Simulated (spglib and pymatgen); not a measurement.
PrH₂: cubic, a = 5.5534 Å, b = 5.5534 Å, c = 5.5534 Å, α = 90.00°, β = 90.00°, γ = 90.00°.

Question: Compute d for (130) and (3 2 -2) and their interplanar angle.

Answer: d(130) = 1.756 Å, d(3 2 -2) = 1.347 Å, angle between normals 46.3°; both lie in the zone [-6 2 -7].

Question: Compute d for (110) and (223) and their interplanar angle.

Answer: d(110) = 3.927 Å, d(223) = 1.347 Å, angle between normals 46.7°; both lie in the zone [1 -1 0].

Question: Give the spacings of the planes (-2 2 3) and (232) and the angle between them.

Answer: d(-2 2 3) = 1.347 Å, d(232) = 1.347 Å, angle between normals 61.9°; both lie in the zone [-1 2 -2].

Structure: Materials Project mp-24095, relaxed with DFT. By spglib and pymatgen, symprec 0.01 Å.
